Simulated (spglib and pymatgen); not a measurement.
Film: Eu2(CuNi)5, Pmmm (No. 47), a = 3.9379 Å, b = 5.0027 Å, c = 8.7011 Å, α = β = γ = 90.00°.

Substrate: Si, Fd-3m, origin choice 1 (No. 227), a = b = c = 5.4437 Å, α = β = γ = 90.00°; face (110).

How well do low-index faces of Eu2(CuNi)5 match Si (110)? Give a small common cell within about 3 % in length and 1 % in angle.

This is not unique; one that fits is lattice matching after Zur and McGill, cells up to 250 Å², about 3 % in length and 1 % in angle, strain as put on the film; geometry alone, chemistry at the interface ignored.

```
film face  film meshes  substrate meshes  area (Å²)  side 1 (Å)  side 2 (Å)  angle (°)  strain 1 (%)  strain 2 (%)
---------  -----------  ----------------  ---------  ----------  ----------  ---------  ------------  ------------
(100)             none                 –          –           –           –          –             –             –
(010)                5                 8      167.6        3.85       43.55       90.0          -2.2          +0.1
(001)               10                 9      188.6        3.85       48.99       90.0          -2.2          -2.1
(110)             none                 –          –           –           –          –             –             –
```

Si: Structure: Materials Project mp-149, relaxed with DFT.

Structure: Materials Project mp-1225966, relaxed with DFT. (spglib and pymatgen; tolerance 0.01 Å.)
